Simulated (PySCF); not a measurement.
Gas-phase reaction: 3 LiCl = Li3Cl3

Energies from PySCF (xtb for GFN2), thermal terms from the rigid-rotor harmonic-oscillator model, ideal gas at 1 bar. Table values come from the NASA 1993 polynomials. After a fit of one offset per element over all species, the range-separated, M06-2X, PBE0/def2-QZVP and CCSD(T)/def2-TZVPP enthalpies, where run, lie to one side of the table for Li3Cl3 (+35 kJ/mol): a fault of the table's entry, another state or a shared error of the levels is possible; this was not checked at source. S°(298 K) at PBE0/def2-TZVP differs from the NASA 1993 table for Li3Cl3 (+45 J/mol/K); whether the harmonic model or the table's entry is off was not settled. † marks an energy on the PBE0/def2-TZVP geometry and frequencies; other levels use their own. CCSD(T) freezes the core. 6-31G* has spherical d functions here. All species are closed-shell singlets. B3LYP is the form with VWN-RPA correlation. For Li the outer core is correlated in a valence basis, which is rough. For this reaction the table lies outside the span of B3LYP, CCSD(T), M06-2X, MP2, PBE0, r2SCAN, ωB97M-V, ωB97X-V in their largest bases here; which side is off was not settled. CCSD(T) isn't extrapolated to the basis-set limit; its ΔH°(298 K) is -450.7 kJ in def2-SVP and -389.2 kJ in def2-TZVPP. The harmonic model lacks anharmonicity and excited electronic states, which grow with temperature; levels with a mode under 35 cm⁻¹ are left out. Soft modes under 120 cm⁻¹ make the harmonic entropy rough for Li3Cl3. The table's entry may be an old estimate for Li3Cl3 (not checked at source).

log10 K (1 bar standard state):

```tsv
T (K)	table	B3LYP/6-31G*	B3LYP/def2-TZVP†	CCSD(T)/def2-SVP†	CCSD(T)/def2-TZVPP†	GFN2-xTB
600	20.6	20.8	19.3	26.0	20.6	21.0
1200	2.7	4.2	3.5	6.8	4.2	4.4
1600	-1.7	0.2	-0.3	2.2	0.2	0.4
1800	-3.1	-1.1	-1.6	0.6	-1.1	-0.9
2000	-4.2	-2.1	-2.6	-0.6	-2.2	-1.9
```
Ten kJ in ΔG° is worth 0.87 decades in K at 600 K and 0.26 at 2000 K.
